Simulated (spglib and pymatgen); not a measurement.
## YAlAu in Pnma

Space group Pnma (No. 62); a = 7.1806 Å, b = 4.4594 Å, c = 7.7599 Å, α = β = γ = 90.00°

```
atom  site  symmetry       x       y       z
----  ----  --------  ------  ------  ------
Y       4c       .m.  0.0068  0.2500  0.7992
Al      4c       .m.  0.1772  0.2500  0.4214
Au      4c       .m.  0.2877  0.2500  0.0926
```

**Question.** Describe the stacking of atomic layers parallel to (011) and the surface mesh of an ideal cut.

**Answer.** Surface mesh 7.181 Å × 8.950 Å, angle 90.0°, area 64.27 Å². The stacking repeats (up to a lateral shift) every 3.866 Å. Layers (atoms within 0.1 Å grouped), per mesh:

| layer | height (Å) | atoms | gap to next (Å) |
|---|---|---|---|
| 1 | 0.03 | Au2 Al2 | 1.11 |
| 2 | 1.13 | Y2 | 0.38 |
| 3 | 1.51 | Y2 | 1.11 |
| 4 | 2.62 | Al2 Au2 | 1.27 |

The structure is the DFT-relaxed one (GGA, GGA+U or r2SCAN) of Materials Project entry mp-1102840. Analysis: spglib and pymatgen, 0.01 Å.
